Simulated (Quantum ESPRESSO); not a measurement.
Field gradients of K2LiYCl6 from a PBE PAW density (pw.x of a modified build of Quantum ESPRESSO, JTH datasets) with the all-electron reconstruction of Petrilli and co-workers. The input of pw.x:

```
&CONTROL
  calculation = 'scf'
  prefix = 'x'
  pseudo_dir = './pseudo'
  outdir = './out'
  tprnfor = .true.
/
&SYSTEM
  ibrav = 0
  nat = 10
  ntyp = 4
  ecutwfc = 50
  ecutrho = 200
  occupations = 'fixed'
  nbnd = 41
/
&ELECTRONS
  conv_thr = 1e-11
/
ATOMIC_SPECIES
K 39.098 K.GGA_PBE-JTH.UPF
Li 6.940 Li.GGA_PBE-JTH.UPF
Y 88.906 Y.GGA_PBE-JTH.UPF
Cl 35.450 Cl.GGA_PBE-JTH.UPF
CELL_PARAMETERS angstrom
   -0.000000000000     5.149222650000     5.305259700000
    5.149222650000    -0.000000000000     5.305259700000
    5.149222650000     5.149222650000     0.000000000000
ATOMIC_POSITIONS crystal
K      0.750000000000     0.750000000000     0.750000000000
K      0.250000000000     0.250000000000     0.250000000000
Li     0.500000000000     0.500000000000     0.500000000000
Y      0.000000000000     0.000000000000    -0.000000000000
Cl     0.745639359400     0.254360640600     0.254360640600
Cl     0.254360640600     0.745639359400     0.745639359400
Cl     0.254360640600     0.745639359400     0.254360640600
Cl     0.745639359400     0.254360640600     0.745639359400
Cl     0.248478766700     0.248478766700     0.751521233300
Cl     0.751521233300     0.751521233300     0.248478766700
K_POINTS automatic
4 4 4 0 0 0
```
The cell was made here from a computed Materials Project entry: strained by +2 % along the cube axis and by -1 % across it, atoms relaxed (PBE without dispersion, pw.x of Quantum ESPRESSO, symmetry kept). The parent is K2LiYCl6 in Fm-3m; whether this form has been observed was not checked. Stability against distortions was not tested. The run has no spin polarisation.

Vzz is the sum of three terms, each taken along its main axis: the smooth valence density, the ions (nucleus and frozen core) with the augmentation charges of all other spheres, and the all-electron minus smooth density in the atom's own sphere. The split hangs on the datasets.  Cores are frozen. Against all-electron runs on small test molecules, this scheme's |Vzz| missed by −3 to −9 % on Cl. Y had no test against all-electron runs.

| site | smooth valence density | ions and other spheres | own sphere | Vzz (a.u.) |
|---|---|---|---|---|
| Y (atom 4) | 0.006 | -0.006 | (withheld) | (withheld) |
| Cl1 (atoms 5, 6, 7, 8) | -0.181 | 0.204 | (withheld) | (withheld) |
| Cl2 (atoms 9, 10) | -0.171 | 0.193 | (withheld) | (withheld) |

Q: Complete the blanks.

A: 
- Y (atom 4), own sphere: 0.052
- Y (atom 4), Vzz (a.u.): 0.052
- Cl1 (atoms 5, 6, 7, 8), own sphere: 0.402
- Cl1 (atoms 5, 6, 7, 8), Vzz (a.u.): 0.424
- Cl2 (atoms 9, 10), own sphere: 0.376
- Cl2 (atoms 9, 10), Vzz (a.u.): 0.398
